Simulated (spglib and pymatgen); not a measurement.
An unreduced description of a crystal follows.

```
CrFeP2
1.0
    4.27049     2.24859    -2.12387
    5.18063    -2.57182    -5.39736
   -6.00686    -1.06004    -0.10912
Cr Fe P
2 2 4
Direct
  0.79335   0.75363   0.37618
  0.39475   0.65223   0.37618
  0.90997   0.14824   0.87618
  0.30059   0.25762   0.87618
  0.84745   0.89335   0.87618
  0.72829   0.51251   0.87618
  0.98347   0.37990   0.37618
  0.83741   0.02596   0.37618
```

What is the symmetry of this crystal? Give space group, standard cell and sites.

Orthorhombic, point group mm2, Pearson symbol oP8; the primitive cell holds 8 atoms. Sites, in one of the equivalent choices of origin:

Space group Pmc2₁ (No. 26); a = 3.068 Å, b = 5.898 Å, c = 5.273 Å, α = β = γ = 90.00°

| atom | site | symmetry | x | y | z |
|---|---|---|---|---|---|
| Cr | 2b | m.. | 0.5000 | 0.0507 | 0.9946 |
| Fe | 2a | m.. | 0.0000 | 0.4453 | 0.0059 |
| P | 2b | m.. | 0.5000 | 0.3230 | 0.3110 |
| P | 2a | m.. | 0.0000 | 0.1904 | 0.6885 |

Coordinates from mp-1226245 of the Materials Project (computed, not measured). (spglib and pymatgen; tolerance 0.01 Å.)
